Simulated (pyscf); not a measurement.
Structures and frequencies: ωB97X-D3(BJ)/def2-SVP in PySCF.

**Question.** What is the homolytic dissociation enthalpy (298 K, ωB97M-D3(BJ)/def2-TZVP) of the Al–O bond of HO–Al(OH)–O–Al(OH)–Cl, to •O–Al(OH)–OH + [HO–Al–Cl]•?

**Answer.** Al–O to •O–Al(OH)–OH + [HO–Al–Cl]•: 5.97 eV. The 7 functionals that were run give +5.64 (PBE) to +5.97 eV (ωB97M-D3(BJ)). The radicals are drawn with the spin at the cut bond; how far it spreads was not checked. Other isomers of •O–Al(OH)–OH, [HO–Al–Cl]• were not searched in full and may lie lower.
